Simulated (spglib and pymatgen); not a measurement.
Simulated powder pattern, Co Kα, λ = 1.79026 Å (kinematic, ideal powder, no thermal factors, no anomalous dispersion; the 14 strongest lines at most, above 1 %, up to 2θ = 90°):

| 2θ (°) | I/Imax (%) |
|---|---|
| 12.40 | 48 |
| 21.80 | 29 |
| 28.32 | 29 |
| 35.87 | 100 |
| 36.17 | 38 |
| 44.44 | 8.6 |
| 46.08 | 8.7 |
| 51.20 | 9.3 |
| 52.07 | 30 |
| 64.28 | 24 |
| 64.85 | 36 |
| 76.04 | 12 |
| 76.75 | 8.7 |
| 86.35 | 8.7 |

### Question
Pick the candidate that matches the pattern.
A) KNaPrNbO5, P4/nmm, origin choice 1 (No. 129), a = b = 5.7678 Å, c = 8.2872 Å, α = β = γ = 90.00°
B) KNaSmNbO5, P4/nmm, origin choice 1 (No. 129), a = b = 5.7466 Å, c = 8.3628 Å, α = β = γ = 90.00°
C) KNaLaNbO5, P4/nmm, origin choice 1 (No. 129), a = b = 5.8460 Å, c = 8.4130 Å, α = β = γ = 90.00°

### Answer
A, KNaPrNbO5, P4/nmm, origin choice 1 (No. 129), a = b = 5.7678 Å, c = 8.2872 Å, α = β = γ = 90.00°

Other candidates: KNaSmNbO5, DFT-relaxed, Materials Project mp-556438; KNaLaNbO5, DFT-relaxed, Materials Project mp-10942.

Coordinates from mp-558317 of the Materials Project (computed, not measured). Analysis: spglib and pymatgen, 0.01 Å.
